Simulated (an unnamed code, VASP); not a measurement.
# C (Diamond) in two plane-wave programs, part 2 of 2

One calculation is typed for both programs; each brings its own data sets and cutoff. How far apart do they land?

VASP 6.6.1 and the unnamed code.

So far. Step 2 (VASP: single point, PBE): The run ends at a pressure of 32.18 GPa. Step 3 (unnamed code: single point, PBE): The run ends at a pressure of 32.36 GPa.

## 5. The unnamed code: single point, r2SCAN

Level of this step: the unnamed code beside VASP: Kohn-Sham DFT, plane waves, r2SCAN (unnamed code).

With cell and atoms fixed, the geometry can't cause a difference; cores, projectors, grids and the points listed under the comparison can. The cell compared in this pair holds 11.68 Å³, against 10.66 Å³ for the pair before.

Contents of input.yaml:

```yaml
crystal:
  lattice:
    - [0.0, 1.8010282771, 1.8010282771]
    - [1.8010282771, 0.0, 1.8010282771]
    - [1.8010282771, 1.8010282771, 0.0]
  atoms:
    - { symbol: C, position: [0.75, 0.75, 0.75] }
    - { symbol: C, position: [0.5, 0.5, 0.5] }
hamiltonian:
  xc: r2scan
  pseudopotentials: { kind: paw }
kpoints:
  mp_grid: { grid: [6, 6, 6] }
scf:
  occupations: { method: gaussian, width: 0.05 }
  n_extra_bands: 4
output:
  forces: true
  stress: true
  eigenvalues: true
  write_density: true
  write_potential: true
  elf: true
  volumetric_format: npy
```

Command:

```bash
$ dft run input.yaml --threads 2 --pin off --max-ram 4608MiB --backend cpu --events-out ev --progress --plain --runs-dir out
```

Numbers of over 12 decimals in the logs are rounded to 6 here.

Log:

```text
[...]
Crystal: 2 atoms, lattice volume = 11.684 Å³
Basis set: ecut = 500 eV, 307 PW (Γ), exchange–correlation on 80×80×80 points (64 copies of the dense FFT grid, shifted against one another)
Bands: 8, of which v1, the nominal top of the filled ones, is band 4 counted from 1 (3 counted from 0)
Symmetry: 48 space group operations
[...]
k-points: 16 of 216
[...]
Free energy (F): -503.082586 eV
[...]
Internal energy: -503.082586 eV  (E = F + TS)
E sigma→0 (E₀):  -503.082586 eV
Fermi energy:    14.913566 eV
[...]
--- Stress (GPa, compression-positive) ---
      -14.729522       0.000000       0.000000
        0.000000     -14.729522       0.000000
        0.000000       0.000000     -14.729522
  P = ⅓ Tr σ = -14.7295 GPa (-147.295 kbar)
--- Band table (eV; the first three rows and the last of 16) ---
[...]
[key lines of the parts left out:]
SCF converged after 6 iterations
```

Run time: 0.68 s. Hardware: 2 threads of Intel Xeon Platinum 8488C (Sapphire Rapids), shared host; peak memory 0.32 GiB.

The run ends at a pressure of -14.73 GPa.

## 6. VASP: single point, r2SCAN

The same cell, functional, mesh and smearing now go to VASP, with its own data sets and cutoff.

Contents of INCAR:

```
SYSTEM = C
PREC = Accurate
ENCUT = 560
EDIFF = 1E-06
NELM = 100
ISMEAR = 0
SIGMA = 0.05
LREAL = .FALSE.
ALGO = Normal
METAGGA = R2SCAN
LASPH = .TRUE.
NBANDS = 10
LWAVE = .FALSE.
LCHARG = .FALSE.
KPAR = 8
```

Contents of POSCAR:

```
C
1.0
    0.0000000000      1.8010282771      1.8010282771
    1.8010282771      0.0000000000      1.8010282771
    1.8010282771      1.8010282771      0.0000000000
C
2
Direct
    0.7500000000      0.7500000000      0.7500000000
    0.5000000000      0.5000000000      0.5000000000
```

Contents of KPOINTS:

```
Automatic mesh
0
Gamma
6 6 6
0 0 0
```

Potentials, in the order of the species: C_GW (PBE family, release 64).

Command:

```bash
$ mpirun -np 8 vasp_std
```

Log:

```text
[banner, memory and clock lines left out]
running    8 mpi-ranks, on    1 nodes
[...]
[... a notice as in an earlier step ...]

|                                                                             |
|               ----> ADVICE to this user running VASP <----                  |
|                                                                             |
|     You enforced a specific xc type in the INCAR file but a different       |
|     [... a line on the potential file left out ...]
|     I HOPE YOU KNOW WHAT YOU ARE DOING!                                     |
|                                                                             |

 LDA part: xc-table for (None), standard interpolation
 POSCAR, INCAR and KPOINTS ok, starting setup
[...]
entering main loop
       N       E                     dE             d eps       ncg     rms          rms(c)
DAV:   1     0.188929855965E+02    0.18893E+02   -0.51112E+03   320   0.867E+02
DAV:   2    -0.220238232085E+02   -0.40917E+02   -0.38426E+02   406   0.249E+02
DAV:   3    -0.228970669643E+02   -0.87324E+00   -0.86980E+00   380   0.285E+01
DAV:   4    -0.229010328495E+02   -0.39659E-02   -0.39656E-02   388   0.225E+00
[...]
DAV:   9    -0.196652905472E+02   -0.85216E-04   -0.45144E-05   410   0.119E-01    0.115E-02
DAV:  10    -0.196652950512E+02   -0.45040E-05   -0.17979E-06   392   0.182E-02    0.255E-03
DAV:  11    -0.196652949573E+02    0.93839E-07   -0.36182E-07   194   0.678E-03
   1 F= -.19665295E+02 E0= -.19665295E+02  d E =-.175552E-13
```

Parts of OUTCAR (step 6):

```text
  Total       -1.0691066     -1.0691066     -1.0691066      0.0000000     -0.0000000     -0.0000000
  in kB     -146.6020425   -146.6020425   -146.6020425      0.0000000     -0.0000000     -0.0000000
  external PRESSURE =    -146.6020425 kB  Pullay stress =       0.0000000 kB

 POSITION                                       TOTAL-FORCE (eV/Angst)
 -----------------------------------------------------------------------------------
      2.70154      2.70154      2.70154         0.000000      0.000000      0.000000
      1.80103      1.80103      1.80103        -0.000000     -0.000000     -0.000000
 -----------------------------------------------------------------------------------
    total drift:                                0.000000     -0.000000      0.000000

  FREE ENERGIE OF THE ION-ELECTRON SYSTEM (eV)
  ---------------------------------------------------
  free  energy   TOTEN  =       -19.6652949573 eV

  energy  without entropy=      -19.6652949573  energy(sigma->0) =      -19.66529496

[... 1 part as in an earlier step ...]

[... 2 further parts left out ...]
[key lines of the parts left out:]
E-fermi :   9.5664
```

The run ends at a pressure of -14.66 GPa.

## 7. Side by side

What differs besides the data sets and the points named for the pairs above, as far as they apply: VASP keeps PBE cores, the unnamed code makes them for the functional; the cutoff is 500 eV in the unnamed code and 560 eV in VASP. Total energies have different zeros and are not compared.

Compared:

```tsv
quantity	unnamed code	VASP	difference
gap on the k mesh (eV)	4.301	4.269	+0.032
```

## 8. Further runs

An all-electron run, which needs no data sets, serves as referee.

```tsv
run	difference in gap on the k mesh (eV)
as above	0.032
The unnamed code's all-electron LAPW method	0.029
```

The further unnamed-code run took 1.4 s on 2 threads of Intel Xeon Platinum 8488C (Sapphire Rapids), shared host.

## 9. Summary of results

```
difference in gap on the k mesh (single point, PBE)    : 0.0053 eV
difference in gap on the k mesh (single point, r2SCAN) : 0.032 eV
```

**Reading.** The difference in gap on the k mesh is 0.032 eV (single point, r2SCAN), within the 0.08 eV picked in this series as the mark of a large difference. For single point, r2SCAN: no further run halves the difference in gap on the k mesh; only the unnamed code's side was varied. The all-electron run, which needs no data set, lies 0.029 eV from VASP and 0.0033 eV from the unnamed code's PAW result, so it sides with the unnamed code. How closely two codes agree says nothing of how well the functional describes the real material.

[Lines on the potential files, build, host, timing and source positions are cut from VASP's logs without a mark.]

[Logs are printed without paths, hosts, clocks, repeated set-up lines and the standing remarks that a program may print on its own settings, such as how far it seeks lower states.]

[Hosts, paths, dates, database ids (printed as entryN), source tags and the programs' standing remarks are cut or masked in the printed files.]
